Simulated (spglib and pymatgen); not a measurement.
PrIn5Ir in P4/mmm

```cif
data_In5IrPr
_chemical_formula_sum 'Pr1 In5 Ir1'
_space_group_name_H-M_alt 'P4/mmm'
_space_group_IT_number 123
_space_group_name_Hall '-P 4 2'
_cell_length_a 4.69017
_cell_length_b 4.69017
_cell_length_c 7.59865
_cell_angle_alpha 90.000
_cell_angle_beta 90.000
_cell_angle_gamma 90.000
loop_
_atom_site_label
_atom_site_type_symbol
_atom_site_symmetry_multiplicity
_atom_site_Wyckoff_symbol
_atom_site_fract_x
_atom_site_fract_y
_atom_site_fract_z
_atom_site_occupancy
Pr1 Pr 1 a 0.00000 0.00000 0.00000 1
In1 In 1 c 0.50000 0.50000 0.00000 1
In2 In 4 i 0.00000 0.50000 0.30566 1
Ir1 Ir 1 b 0.00000 0.00000 0.50000 1
```

How many optical modes are there at Γ, of which symmetry, and which show in IR and Raman spectra?

Point group 4/mmm, 7 atoms in the primitive cell, 21 modes. Γ = A1g + B1g + 2Eg + 4A2u + B2u + 5Eu. Acoustic: A2u + Eu. IR active: 3A2u + 4Eu. Raman active: A1g + B1g + 2Eg. Silent: B2u. (Labels as in phonopy's character tables, standard setting.)

The structure is the DFT-relaxed one (GGA, GGA+U or r2SCAN) of Materials Project entry mp-1078092. By spglib and pymatgen, symprec 0.01 Å.
